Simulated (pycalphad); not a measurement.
CALPHAD calculation (pycalphad, COST 507 light-alloy database (1999)), 1 atm. These are 1990s assessments: newer ones move some temperatures and phases. Phase fractions are per mole of atoms.

Q: Give the equilibrium state of Al-1.596Zn-4.702Sn (wt.%) at 800 K.

A: FCC_A1, fraction 0.985, with 1.6 Zn, 0.64 Sn wt.%; LIQUID, fraction 0.015, with 1.8 Zn, 87.5 Sn wt.%.

Q: Give the equilibrium state of Al-1.596Zn-4.702Sn (wt.%) at 350 K.

A: 
```
T = 350.00 K, P = 101325 Pa, N = 1 mol of atoms
G = -10163 J/mol, H = 1378 J/mol, S = 32.98 J/(mol K)  (SER reference)
chemical potentials (J/mol): Al -10030, Zn -16362, Sn -18035
phase             fraction      x(Al)      x(Zn)      x(Sn)
FCC_A1              0.9888     0.9930     0.0070   2.11e-07
BCT_A5              0.0112   0.000774     0.0014     0.9978
```

FCC_A1 is fcc; BCT_A5 is bct (Sn).
